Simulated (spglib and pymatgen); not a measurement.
## Sn structure problem

Space group Immm (No. 71); a = 3.453 Å, b = 3.551 Å, c = 4.677 Å, α = β = γ = 90.00°

```tsv
atom	site	symmetry	x	y	z
Sn	2a	mmm	0.0000	0.0000	0.0000
```

**Question.** List the spots of the zero-order Laue zone for the beam along [210].

**Answer.** one of each Friedel pair, out to 0.90 1/Å (kinematic intensities, thin crystal, no double diffraction; above 0.5 % of the strongest):

| hkl | g (1/Å) | d (Å) | I (%) |
|---|---|---|---|
| 002 | 0.428 | 2.338 | 100 |
| 1 -2 1 | 0.668 | 1.496 | 43 |
| 1 -2 -1 | 0.668 | 1.496 | 43 |
| 004 | 0.855 | 1.169 | 25 |
| 1 -2 3 | 0.901 | 1.109 | 22 |
| 1 -2 -3 | 0.901 | 1.109 | 22 |

The structure is the DFT-relaxed one (GGA, GGA+U or r2SCAN) of Materials Project entry mp-623511. (spglib and pymatgen; tolerance 0.01 Å.)
